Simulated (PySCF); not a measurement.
Gas-phase reaction: 3 GaBr + 3 F2 ⇌ GaBr3 + Ga2F6

Method: PySCF energies plus ideal-gas RRHO corrections (1 bar). † marks an energy on the PBE0/def2-TZVP geometry and frequencies; other levels use their own. MP2 freezes the core. 6-31G* has spherical d functions here. All species are closed-shell singlets. B3LYP is the form with VWN-RPA correlation. Br, Ga: all electrons, no relativistic terms. Ga2F6: computed as isolated molecules; such fragments, hydroxides, amides, oligomers or adducts are transient or little studied in the gas. MP2 isn't extrapolated to the basis-set limit.

| level | ΔH°(298 K), kJ |
|---|---|
| B3LYP/6-31G* | -2026 |
| MP2/def2-SVP† | -2405 |
| MP2/def2-TZVPP† | -2387 |
| PBE/def2-TZVP† | [?] |
| r2SCAN/def2-TZVP† | [?] |
| LDA/def2-TZVP† | -2199 |
| ωB97M-V/def2-TZVP† | [?] |

**Question.** What belongs in the gaps?

**Answer.** 
- PBE/def2-TZVP†, ΔH°(298 K), kJ: -2010
- r2SCAN/def2-TZVP†, ΔH°(298 K), kJ: -2213
- ωB97M-V/def2-TZVP†, ΔH°(298 K), kJ: -2165
